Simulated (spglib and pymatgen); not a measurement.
## K3NdV2O8: one structure

```cif
data_K6Nd2O16V4
_chemical_formula_sum 'K6 Nd2 V4 O16'
_space_group_name_H-M_alt 'P21/m'
_space_group_IT_number 11
_space_group_name_Hall '-P 2yb'
_cell_length_a 7.68589
_cell_length_b 6.06989
_cell_length_c 10.04908
_cell_angle_alpha 90.000
_cell_angle_beta 90.982
_cell_angle_gamma 90.000
loop_
_atom_site_label
_atom_site_type_symbol
_atom_site_symmetry_multiplicity
_atom_site_Wyckoff_symbol
_atom_site_fract_x
_atom_site_fract_y
_atom_site_fract_z
_atom_site_occupancy
K1 K 2 e 0.14100 0.25000 0.91620 1
K2 K 2 e 0.30760 0.75000 0.41810 1
K3 K 2 e 0.00160 0.75000 0.69270 1
Nd1 Nd 2 e 0.49370 0.25000 0.21140 1
V1 V 2 e 0.26100 0.25000 0.58730 1
V2 V 2 e 0.31000 0.75000 0.07480 1
O1 O 4 f 0.34050 0.01310 0.66860 1
O2 O 2 e 0.32930 0.25000 0.42190 1
O3 O 2 e 0.03900 0.25000 0.59250 1
O4 O 4 f 0.25860 0.51370 0.16630 1
O5 O 2 e 0.52760 0.75000 0.03490 1
O6 O 2 e 0.79400 0.25000 0.08060 1
```

**Question.** List the strongest reflections for Cu Kα radiation (λ = 1.54184 Å).

**Answer.** Simulated powder pattern, Cu Kα, λ = 1.54184 Å (kinematic, ideal powder, no thermal factors, no anomalous dispersion; the 30 strongest lines at most, above 1 %, up to 2θ = 90°):

```tsv
2θ (°)	I/Imax (%)	hkl
11.51	99	(100)
17.07	30	(011)
20.72	69	(111)
20.96	29	(-1 0 2)
25.63	9.6	(-1 1 2)
25.91	15	(112)
28.78	41	(-2 1 1)
29.01	41	(-2 0 2)
29.03	83	(211)
29.43	82	(020)
29.51	9.0	(202)
30.48	100	(013)
31.70	9.1	(120)
36.03	9.4	(-3 0 1)
36.61	9.3	(122)
38.96	12	(221)
39.07	24	(-3 1 1)
40.42	17	(-1 1 4)
40.79	13	(114)
41.80	27	(-2 2 2)
41.99	9.3	(123)
42.16	23	(222)
46.00	8.2	(214)
46.56	11	(-2 2 3)
47.32	8.4	(400)
50.50	12	(-4 1 1)
51.95	14	(231)
52.87	19	(033)
56.37	9.4	(125)
61.07	15	(040)
```

The structure is the DFT-relaxed one (GGA, GGA+U or r2SCAN) of Materials Project entry mp-16799. By spglib and pymatgen, symprec 0.01 Å.
